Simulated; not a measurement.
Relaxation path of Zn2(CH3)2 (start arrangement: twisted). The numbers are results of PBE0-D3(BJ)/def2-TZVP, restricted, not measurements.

```xyz
10

Zn    -0.8471    -0.8471    -1.2200
Zn    -0.8471    -0.8471     1.2200
C      1.0141    -0.8471    -1.8932
H      1.7056    -0.8471    -1.0507
H      1.1814    -1.7366    -2.5000
H      1.1814     0.0424    -2.5000
C     -0.8471     1.0141     1.8932
H     -0.8471     1.7056     1.0507
H     -1.7366     1.1814     2.5000
H      0.0424     1.1814     2.5000
```
Charge 0, spin multiplicity 1.

Energy above the end point at the optimiser's evaluations (trial steps that it rejected included):

(evaluation, kcal/mol): (1, 39.12); (2, 27.88); (3, 21.14); (4, 15.91); (5, 12.54); (6, 9.78); (7, 7.18); (8, 4.78); (9, 2.73); (10, 1.26); (11, 0.33); (12, 0.04); (13, 1.13); (14, 0.00); (15, 0.00); (16, 0.00)

Distances along the way (Å):

```tsv
evaluation	Zn1–C3	Zn2–C7	Zn1–Zn2
1	1.98	1.98	2.44
4	2.00	2.00	2.43
7	1.99	1.99	2.42
10	1.97	1.97	2.43
13	1.98	1.98	2.44
16	1.97	1.97	2.44
```

Outcome: the network of the start is kept, and the end is three-dimensional, 9 bonds (2 C with 4 neighbours, 2 Zn with 2 neighbours); very flat minimum (lowest mode 7i cm⁻¹; its symmetry is not resolved) (D3).
